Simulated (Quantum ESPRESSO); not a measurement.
KTaSO2, space group P4/mmm (No. 123):

```
CELL_PARAMETERS angstrom
      4.04360     0.00000     0.00000
      0.00000     4.90666     0.00000
      0.00000     0.00000     4.04360
ATOMIC_POSITIONS crystal
  K  0.50000 0.50000 0.50000
  Ta 0.00000 0.00000 0.00000
  S  0.00000 0.50000 0.00000
  O  0.50000 0.00000 0.00000
  O  0.00000 0.00000 0.50000
```
The cell was made here from a computed Materials Project entry: one of 3 O replaced by S, cell and atoms relaxed (PBE without dispersion, pw.x of a modified build of Quantum ESPRESSO, symmetry kept). The parent is KTaO3 in Pm-3m. The swapped cell is a model, not a known phase. Stability against distortions was not tested. The run has no spin polarisation.

```json
[
 {"site": "K", "Wyckoff letter": "d", "site symmetry": "4/mmm"},
 {"site": "Ta", "Wyckoff letter": "a", "site symmetry": "4/mmm"},
 {"site": "S", "Wyckoff letter": "b", "site symmetry": "4/mmm"},
 {"site": "O", "Wyckoff letter": "f", "site symmetry": "mmm"}
]
```

Cores are frozen. Against all-electron runs on small test molecules, this scheme's |Vzz| missed by +10 % on K, −3 % on S, −2 to +6 % on O. Ta had no test against all-electron runs. Spin–orbit coupling is left out, a limit on Ta.

Q: Where does symmetry force the field gradient to vanish or to be axial, and what does the PAW reconstruction of the field gradient on a scalar-relativistic PBE ground state (Quantum ESPRESSO, JTH datasets) give?

A: 
| site | by symmetry | Vzz (a.u.) | η_Q |
|---|---|---|---|
| K | axial, η = 0 (an axis of order 3 or more) | 0.319 | 0.00 |
| Ta | axial, η = 0 (an axis of order 3 or more) | 3.518 | 0.00 |
| S | axial, η = 0 (an axis of order 3 or more) | 0.824 | 0.00 |
| O | η is free | -0.327 | 0.11 |
